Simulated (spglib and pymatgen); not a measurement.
P$_{2}$Ir in P2₁/c

Space group P2₁/c (No. 14); a = 5.772 Å, b = 5.807 Å, c = 5.872 Å, α = γ = 90.00°, β = 111.25°

```tsv
atom	site	symmetry	x	y	z
P	4e	1	0.8420	0.1181	0.1297
P	4e	1	0.3343	0.3772	0.1885
Ir	4e	1	0.2719	0.0012	0.2916
```

**Question.** Describe the stacking of atomic layers parallel to (100) and the surface mesh of an ideal cut.

**Answer.** Surface mesh 5.807 Å × 5.872 Å, angle 90.0°, area 34.10 Å². The stacking repeats (up to a lateral shift) every 5.380 Å. Layers (atoms within 0.1 Å grouped), per mesh:

```
layer  height (Å)  atoms  gap to next (Å)
-----  ----------  -----  ---------------
1            0.00     P2             0.34
2            0.34    Ir2             0.61
3            0.95     P2             1.70
4            2.65     P2             0.61
5            3.26    Ir2             0.34
6            3.60     P2             1.78
```

The structure is the DFT-relaxed one (GGA, GGA+U or r2SCAN) of Materials Project entry mp-10155. (spglib and pymatgen; tolerance 0.01 Å.)
